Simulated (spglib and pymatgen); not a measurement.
## Mg(PO3)2 structure problem

An unreduced description of a crystal follows.

```
CELL_PARAMETERS angstrom
     -1.02947     4.12266    -8.68931
     -5.86699    -4.12266     0.00000
     -5.86699     4.12266     0.00000
ATOMIC_POSITIONS crystal
  Mg 0.48254 0.48820 0.19346
  Mg 0.23254 0.04200 0.38966
  Mg 0.98254 0.59580 0.58586
  Mg 0.73254 0.54200 0.38966
  O  0.82934 0.39380 0.88326
  O  0.63574 0.69020 0.89606
  O  0.88584 0.22710 0.20566
  O  0.57924 0.85690 0.57366
  O  0.16744 0.75440 0.95556
  O  0.55684 0.66230 0.34746
  O  0.38514 0.88850 0.42236
  O  0.57994 0.35670 0.69576
  O  0.66744 0.04280 0.16716
  O  0.79764 0.04120 0.61216
  O  0.40824 0.25990 0.09366
  O  0.38584 0.01130 0.92146
  O  0.81394 0.73520 0.51706
  O  0.15114 0.83320 0.27786
  O  0.65114 0.34880 0.26226
  O  0.05684 0.82410 0.68566
  O  0.07994 0.19550 0.35696
  O  0.13574 0.45160 0.63466
  O  0.07924 0.07270 0.85786
  O  0.32934 0.63240 0.14466
  O  0.31394 0.25080 0.50146
  O  0.88514 0.72730 0.08356
  O  0.29764 0.32960 0.82376
  O  0.90824 0.42170 0.43186
  P  0.53574 0.85390 0.37936
  P  0.75654 0.27140 0.11926
  P  0.42934 0.24910 0.88096
  P  0.70854 0.81260 0.66006
  P  0.03574 0.83490 0.89836
  P  0.92934 0.23010 0.39996
  P  0.20854 0.28840 0.68426
  P  0.25654 0.79560 0.09506
```

Problem. Determine the space group and list the independent atoms.

Solution. Monoclinic, point group 2/m, Pearson symbol mS72; the primitive cell holds 36 atoms. Sites, in one of the equivalent choices of origin:

Space group C2/c (No. 15); a = 11.734 Å, b = 8.245 Å, c = 9.945 Å, α = 90.00°, β = 119.11°, γ = 90.00°

```
atom  site  symmetry       x       y       z
----  ----  --------  ------  ------  ------
Mg      4e         2  0.0000  0.0538  0.7500
Mg      4c        -1  0.2500  0.2500  0.0000
P       8f         1  0.0085  0.2621  0.4760
P       8f         1  0.3024  0.0095  0.3032
O       8f         1  0.0289  0.1193  0.4032
O       8f         1  0.4510  0.2578  0.0814
O       8f         1  0.1434  0.6442  0.0651
O       8f         1  0.2659  0.0806  0.1526
O       8f         1  0.2988  0.4191  0.1757
O       8f         1  0.0772  0.3921  0.1533
```

The structure is the DFT-relaxed one (GGA, GGA+U or r2SCAN) of Materials Project entry mp-18620. Analysis: spglib and pymatgen, 0.01 Å.
